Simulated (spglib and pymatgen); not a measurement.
Simulated powder pattern, Cu Kα1, λ = 1.54056 Å (kinematic, ideal powder, no thermal factors, no anomalous dispersion; the 14 strongest lines at most, above 1 %, up to 2θ = 90°):

| 2θ (°) | I/Imax (%) |
|---|---|
| 19.19 | 21 |
| 33.40 | 49 |
| 33.52 | 100 |
| 35.39 | 72 |
| 35.43 | 35 |
| 40.22 | 31 |
| 42.69 | 17 |
| 49.48 | 40 |
| 49.60 | 28 |
| 60.99 | 16 |
| 61.12 | 25 |
| 61.19 | 17 |
| 61.22 | 22 |
| 71.63 | 20 |

Task: To which candidate does the pattern belong?
A. Fe2TeO6, P4₂/mnm (No. 136), a = b = 4.4148 Å, c = 8.9474 Å, α = β = γ = 90.00°
B. FePO4, P3₁21 (No. 152), a = b = 5.0492 Å, c = 11.2724 Å, α = β = 90.00°, γ = 120.00°
C. CaTiO3, Cmcm (No. 63), a = 7.6126 Å, b = 7.6928 Å, c = 7.6851 Å, α = β = γ = 90.00°
D. Ca(FeO2)2, Pnma (No. 62), a = 9.2435 Å, b = 3.0257 Å, c = 10.7226 Å, α = β = γ = 90.00°

Result: D, Ca(FeO2)2, Pnma (No. 62), a = 9.2435 Å, b = 3.0257 Å, c = 10.7226 Å, α = β = γ = 90.00°

Other candidates: CaTiO3, DFT-relaxed, Materials Project mp-1205364; Fe2TeO6, DFT-relaxed, Materials Project mp-21437; FePO4, DFT-relaxed, Materials Project mp-19109.

Coordinates from mp-20547 of the Materials Project (computed, not measured). By spglib and pymatgen, symprec 0.01 Å.
